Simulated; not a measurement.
# NaNbSe3 (built on the sites of a database entry of NaNbO3): following an unstable mode, part 2 of 2

Wanted: the energy along a soft mode of NaNbSe3 (built on the sites of a database entry of NaNbO3) and the structure at the end.

DFT PBEsol, scalar-relativistic, plane waves, PAW.

So far, highest frequency on the path or at a solved wavevector (cm⁻¹): step 2 (response at finite wavevector) 288. Also lowest frequency on the path (cm⁻¹): step 2 -141.

The structure was built from a prototype and need not be the compound's stable phase.

### 5. Energy along the mode, all amplitudes (two of the runs are shown above)

An imaginary frequency means negative curvature, so the energy should fall and then rise again as anharmonic terms take over.

This step gave:

```yaml
depth_at_the_lowest_point_sampled: 0.776 meV/atom
largest_atomic_shift_at_that_point: 0.04 Å
```

The energy from the parent by largest atomic shift:

| largest atomic shift (Å) | energy from the parent (meV/atom) |
| --- | --- |
| 0.0000 | 0 |
| 0.0400 | -0.776 |
| 0.0800 | 0.252 |
| 0.1400 | 14.3 |

Displacement at unit largest shift by atom:

| atom | x (Å) | y (Å) | z (Å) | size |
| --- | --- | --- | --- | --- |
| Na1 | 0.00 | 0.00 | 0.00 | 0.00 |
| Na2 | 0.00 | 0.00 | 0.00 | 0.00 |
| Nb3 | 0.00 | 0.00 | 0.00 | 0.00 |
| Nb4 | 0.00 | 0.00 | 0.00 | 0.00 |
| Se5 | 0.00 | 0.00 | 0.88 | 0.88 |
| Se6 | 0.00 | 0.00 | -0.88 | 0.88 |
| Se7 | -1.00 | 0.00 | 0.00 | 1.00 |
| Se8 | 1.00 | 0.00 | 0.00 | 1.00 |
| Se9 | 0.00 | 0.12 | 0.00 | 0.12 |
| Se10 | 0.00 | -0.12 | 0.00 | 0.12 |

The lowest of the steps tried is at 0.04 Å, 0.776 meV/atom below the parent; the bottom of the well need not coincide with a step.

### 6. Relaxation from the frozen mode

Starting from the lowest point found, all atoms and the cell are let go, so that strain and other modes of the same symmetry can join in.

Input file input.yaml:

```yaml
crystal:
  lattice:
    - [5.0315559458, 5.0315559458, 0.0]
    - [5.0315559458, 0.0, 5.0315559458]
    - [5.0315559458, 0.0, -5.0315559458]
  atoms:
    - { symbol: Na, position: [0.0, 0.0, 0.0] }
    - { symbol: Na, position: [0.0, 0.5, 0.5] }
    - { symbol: Nb, position: [0.5, 0.25, 0.75] }
    - { symbol: Nb, position: [0.5, 0.75, 0.25] }
    - { symbol: Se, position: [0.5, 0.0035094637, -0.0035094637] }
    - { symbol: Se, position: [0.5, 0.4964905363, 0.5035094637] }
    - { symbol: Se, position: [0.5, -0.0039749136, 0.4960250864] }
    - { symbol: Se, position: [0.5, 0.5039749136, 0.0039749136] }
    - { symbol: Se, position: [0.0009308998, 0.4995345501, -0.0004654499] }
    - { symbol: Se, position: [-0.0009308998, 0.0004654499, 0.5004654499] }
kpoints:
  mp_grid: { grid: [8, 8, 8] }
hamiltonian:
  xc: pbesol
scf:
  occupations: { method: methfessel_paxton, width: 0.2 }
output:
  forces: true
  stress: true
  eigenvalues: true
relax:
  adjacent_minimum: "off"
  f_tol: 0.002
  max_steps: 120
  cell: { stress_tol: 0.03 }
```

Command:

```bash
> dft run input.yaml --threads 8 --pin off --max-ram 14336MiB --backend cpu --events-out ev --progress --plain --runs-dir out
```

Numbers of over 12 decimals in the logs are rounded to 6 here.

What it wrote:

```text
[...]
Crystal: 10 atoms, lattice volume = 254.763 Å³
Basis set: ecut = 420 eV, 4957 PW (Γ), exchange–correlation on 96×96×96 points (8 copies of the dense FFT grid, shifted against one another)
Bands: 84, of which v1, the nominal top of the filled ones, is band 70 counted from 1 (69 counted from 0)
Symmetry: 8 space group operations
[...]
k-points: 95 of 512
[...]
SCF iter   1: F=—  HF=-44494.013633 eV  |F-HF|=—  |Δ(HF+E_count)|=         —  Δρ=2.72e-3  dr2=2.34e-2  ethr=1.77e-3  ⟨swp⟩=5.7  Hψ=26857  notcnv=0
[...]
SCF iter   6: F=-44494.011831 eV  HF=-44494.011831 eV  |F-HF|=1.23e-8  |Δ(HF+E_count)|=  1.46e-11  S|Δr|=    0.00e0  Δρ=4.27e-6  dr2=6.44e-8  ethr=7.14e-11  ⟨swp⟩=7.7  Hψ=35635  notcnv=0
SCF 1 converged in 6 iterations: F = -44494.011831 eV  dr2 = 6.44e-8
[...]
relax step   1: F+E_penalty+E_count = -44494.01183127 eV  Δ(F+E_penalty+E_count) = +0.000e0 eV  max|allowed force component| = 1.746e-2 eV/Å  Δτ_max = 0.0000 Å  P = +0.014 GPa  Ω = 254.763 Å³  (6 SCF iters, dr2 threshold 1.00e-7 eV, accepted)
Crystal: 10 atoms, lattice volume = 254.859 Å³
[...]
SCF iter   4: F=-44494.011965 eV  HF=-44494.011965 eV  |F-HF|=5.60e-10  |Δ(HF+E_count)|=   1.42e-7  S|Δr|=    0.00e0  Δρ=2.11e-6  dr2=8.69e-9  ethr=1.36e-11  ⟨swp⟩=3.2  Hψ=32266  notcnv=0
SCF 2 converged in 4 iterations: F = -44494.011965 eV  dr2 = 8.69e-9
[...]
relax step   2: F+E_penalty+E_count = -44494.01196471 eV  Δ(F+E_penalty+E_count) = -1.334e-4 eV  max|allowed force component| = 1.420e-2 eV/Å  Δτ_max = 0.0017 Å  P = -0.004 GPa  Ω = 254.859 Å³  energy of the carried Pulay correction = -7.307e-6 eV  (4 SCF iters, dr2 threshold 1.91e-8 eV, accepted)
Crystal: 10 atoms, lattice volume = 254.885 Å³
Basis set: ecut = 420 eV, 4981 PW (Γ), exchange–correlation on 96×96×96 points (8 copies of the dense FFT grid, shifted against one another)
[...]
SCF iter   6: F=-44494.012071 eV  HF=-44494.012071 eV  |F-HF|=1.20e-9  |Δ(HF+E_count)|=  2.26e-10  S|Δr|=    0.00e0  Δρ=7.60e-7  dr2=1.90e-9  ethr=9.00e-12  ⟨swp⟩=4.4  Hψ=24584  notcnv=0
SCF 3 converged in 6 iterations: F = -44494.012071 eV  dr2 = 1.90e-9
relax step   3: F+E_penalty+E_count = -44494.01207095 eV  Δ(F+E_penalty+E_count) = -1.062e-4 eV  max|allowed force component| = 4.671e-3 eV/Å  Δτ_max = 0.0047 Å  P = +0.014 GPa  Ω = 254.885 Å³  energy of the carried Pulay correction = -9.291e-6 eV  (6 SCF iters, dr2 threshold 1.26e-8 eV, accepted)
[...]
relax step   4: F+E_penalty+E_count = -44494.01206572 eV  Δ(F+E_penalty+E_count) = +5.235e-6 eV  max|allowed force component| = 7.532e-3 eV/Å  Δτ_max = 0.0009 Å  P = -0.008 GPa  Ω = 254.958 Å³  energy of the carried Pulay correction = -1.487e-5 eV  (5 SCF iters, dr2 threshold 1.36e-9 eV, accepted)
[...]
relax step   5: F+E_penalty+E_count = -44494.01206702 eV  Δ(F+E_penalty+E_count) = -1.304e-6 eV  max|allowed force component| = 3.622e-3 eV/Å  Δτ_max = 0.0059 Å  P = -0.005 GPa  Ω = 254.946 Å³  energy of the carried Pulay correction = -1.392e-5 eV  (6 SCF iters, dr2 threshold 3.55e-9 eV, accepted)
[...]
relax step   6: F+E_penalty+E_count = -44494.01207787 eV  Δ(F+E_penalty+E_count) = -1.085e-5 eV  max|allowed force component| = 4.317e-3 eV/Å  Δτ_max = 0.0019 Å  P = -0.007 GPa  Ω = 254.947 Å³  energy of the carried Pulay correction = -1.403e-5 eV  (6 SCF iters, dr2 threshold 3.25e-9 eV, accepted)
[...]
relax step   7: F+E_penalty+E_count = -44494.01208229 eV  Δ(F+E_penalty+E_count) = -4.416e-6 eV  max|allowed force component| = 1.433e-4 eV/Å  Δτ_max = 0.0015 Å  P = -0.000 GPa  Ω = 254.928 Å³  energy of the carried Pulay correction = -1.255e-5 eV  (6 SCF iters, dr2 threshold 1.16e-9 eV, accepted)
[...]
SCF iter   6: F=-44494.012095 eV  HF=-44494.012095 eV  |F-HF|=7.28e-12  |Δ(HF+E_count)|=    0.00e0  S|Δr|=    0.00e0  Δρ=1.14e-8  dr2=3.87e-13  ethr=1.00e-12  ⟨swp⟩=4.0  Hψ=22396  notcnv=0
SCF 8 converged in 6 iterations: F = -44494.012095 eV  dr2 = 3.87e-13
relax step   8: F+E_penalty+E_count = -44494.01209482 eV  Δ(F+E_penalty+E_count) = -1.253e-5 eV  max|allowed force component| = 1.443e-4 eV/Å  Δτ_max = 0.0000 Å  P = -0.000 GPa  Ω = 254.928 Å³  stress off target by 1.03e-3 GPa  SCF on the basis re-selected at this cell (its energy is not comparable with the rows above)  (6 SCF iters)
basis re-selected at this cell: Δ(F+E_penalty+E_count) = -1.253e-5 eV, ΔP = -0.000 GPa vs the last step (what re-selecting the basis moved, of the pressure what is left beyond the Pulay correction that the steps carried, after the strain that the cell walked since its last selection, with what the two solves' SCF thresholds leave and, on support functions, any second-order correction that the steps lacked; it is no m [...]
SCF converged after 6 iterations
[...]
Free energy (F): -44494.012095 eV
[...]
Internal energy: -44494.022211 eV  (E = F + TS)
E sigma→0 (E₀):  -44494.014624 eV
Entropy (-TS):   0.010116 eV (1.012 meV/atom)
Fermi energy:    7.468201 eV
Step filling:    the computed levels leave a gap of 0.0107 eV = 0.1 smearing widths at the electron count; against every level under it full and every level over it empty, smearing changes F+E_penalty+E_count by +7.293 meV and its σ→0 estimate by +4.764 meV
[...]
--- Forces (eV/Å), atoms counted from 1 ---
  atom   1  Na     0.00000000     0.00000000     0.00000000
  atom   2  Na     0.00000000     0.00000000     0.00000000
  atom   3  Nb     0.00000000    -0.00000000     0.00000000
  atom   4  Nb     0.00000000     0.00000000     0.00000000
  atom   5  Se     0.00000000     0.00000000    -0.00002102
  atom   6  Se     0.00000000     0.00000000     0.00002102
  atom   7  Se    -0.00014429     0.00000000     0.00000000
  atom   8  Se     0.00014429     0.00000000     0.00000000
  atom   9  Se     0.00000000     0.00001667     0.00000000
  atom  10  Se     0.00000000    -0.00001667     0.00000000
  max |Σ_I F_I| component: 0.00e0 eV/Å
--- Stress (GPa, compression-positive) ---
        0.001025       0.000000       0.000000
        0.000000      -0.000620       0.000000
        0.000000       0.000000      -0.000994
  P = ⅓ Tr σ = -0.0002 GPa (-0.002 kbar)
--- Band table (eV; the first three rows and the last of 95) ---
  k-point 0: bands = [... 66 lower, 6.5739, 7.0003, 7.0004, 7.0022, 7.7531, 7.7534, 7.7737, 8.5614, ... 10 higher]
  k-point 1: bands = [... 66 lower, 6.7031, 7.0633, 7.0867, 7.1598, 7.6254, 7.6435, 7.6972, 8.8853, ... 10 higher]
  k-point 2: bands = [... 66 lower, 6.4629, 7.1945, 7.2527, 7.4013, 7.4887, 7.5912, 7.6546, 8.7446, ... 10 higher]
  k-point 94: bands = [... 66 lower, 5.7618, 6.6129, 6.7828, 6.7846, 7.7212, 8.5960, 9.0061, 9.1091, ... 10 higher]
--- Relaxed structure (7 steps of the walk, 7 accepted, 1 SCFs on fresh bases) ---
  F+E_penalty+E_count = -44494.01209482 eV   max|allowed force component| = 1.443e-4 eV/Å   (the final SCF, on the basis selected at the relaxed cell)
  cell:  # Å, volume = 254.9280 Å³
    - [5.034276, 5.029187, 0.0]
    - [5.034276, 0.0, 5.034459]
    - [5.034276, 0.0, -5.034459]
  atoms:
    - { symbol: Na, position: [0, 0, 0] }
    - { symbol: Na, position: [0, 0.5, 0.5] }
    - { symbol: Nb, position: [0.5, 0.250000, 0.750000] }
    - { symbol: Nb, position: [0.5, 0.750000, 0.250000] }
    - { symbol: Se, position: [0.5, 0.00434252, -0.00434252] }
    - { symbol: Se, position: [0.5, 0.495657, 0.504343] }
    - { symbol: Se, position: [0.5, -0.00430463, 0.495695] }
    - { symbol: Se, position: [0.5, 0.504305, 0.00430463] }
    - { symbol: Se, position: [-7.339480998600354e-5, 0.500037, 3.669740499301355e-5] }
    - { symbol: Se, position: [7.339480998600354e-5, -3.669740499301355e-5, 0.499963] }
```

It took 3.4 min on 8 threads of Arm Neoverse N1, shared host; peak memory 2.1 GiB; 27 min of CPU time.

Relaxation path:

| step | energy less that of the first step (eV) | largest force component (eV/Å) | pressure (GPa) | volume (Å³) |
| --- | --- | --- | --- | --- |
| 1 | 0.0000 | 0.0175 | 0.01 | 254.76 |
| 2 | -0.0001 | 0.0142 | 0.00 | 254.86 |
| 3 | -0.0002 | 0.0047 | 0.01 | 254.89 |
| 4 | -0.0002 | 0.0075 | -0.01 | 254.96 |
| 5 | -0.0002 | 0.0036 | -0.01 | 254.95 |
| 6 | -0.0002 | 0.0043 | -0.01 | 254.95 |
| 7 | -0.0003 | 0.0001 | 0.00 | 254.93 |
| 8* | -0.0003 | 0.0001 | 0.00 | 254.93 |

Relaxation steps marked * repeat the geometry before them on a plane-wave basis chosen anew for their cell, so energy and pressure can jump there.

The run keeps the 8 symmetry operations that it works with, so distortions that break them were not tested.

| cell as run | before | after | change |
| --- | --- | --- | --- |
| a (Å) | 7.116 | 7.116 | +0.0 % |
| b (Å) | 7.116 | 7.120 | +0.1 % |
| c (Å) | 7.116 | 7.120 | +0.1 % |
| β (°) | 60.00 | 59.98 | -0.0 % |
| γ (°) | 60.00 | 59.98 | -0.0 % |
| volume (Å³/atom) | 25.48 | 25.49 | +0.1 % |

The relaxed structure:

```
Na Nb Se
1.0
     5.03428    5.02919    0.00000
     5.03428    0.00000    5.03446
     5.03428    0.00000   -5.03446
Na Nb Se
2 2 6
Direct
  0.00000 0.00000 0.00000
  0.00000 0.50000 0.50000
  0.50000 0.25000 0.75000
  0.50000 0.75000 0.25000
  0.50000 0.00434 0.99566
  0.50000 0.49566 0.50434
  0.50000 0.99570 0.49570
  0.50000 0.50430 0.00430
  0.99993 0.50004 0.00004
  0.00007 0.99996 0.49996
```

This step gave:

```
pressure        : -1.96e-4 GPa
volume per atom : 25.49 Å³
```

The distorted start has space group Fmmm; the relaxation ends in I4/mcm.

### 7. Summary of results

```
unstable mode of the parent                                                      : q = (-0.5, -0.5, -0.5), 141i cm⁻¹
depth at the lowest point sampled                                                : 0.776 meV/atom
largest atomic shift at that point                                               : 0.04 Å
space group reached (within 0.01 Å)                                              : I4/mcm
energy gained over the parent (first relaxation, on the mesh of the frozen mode) : 0.883 meV/atom
volume per atom, phase reached                                                   : 25.5 Å³
```

What this shows: Along this mode the structure falls into I4/mcm, 0.883 meV/atom below the parent. At the parent's cell the well is 0.776 meV/atom deep on the steps tried, with its lowest point at a shift of 0.04 Å. Relaxing atoms and cell changes the gain by +0.11 meV/atom against the lowest step (energies at zero smearing). The modes of the phase reached were not computed on this path. How so shallow a well moves with the k mesh was not tested. Of the 4 patterns followed to their end from this parent, this one ends 112 meV/atom above the lowest, P4/mbm. Each path keeps the symmetry of its pattern, so a lower phase may lie along a pattern not tried. With no gap, or one that is small against the smearing, the frequencies hang on the k mesh and the smearing, most of all near Kohn anomalies. A phonon run warned that its eigensolver left some bands unconverged in a pass. The starting cell was built on a prototype and not taken from a measurement, so the phase need not exist.

[Logs are printed without paths, hosts, clocks, repeated set-up lines and the standing remarks that a program may print on its own settings, such as how far it seeks lower states.]

[Hosts, paths, dates, database ids (printed as entryN), source tags and the programs' standing remarks are cut or masked in the printed files.]
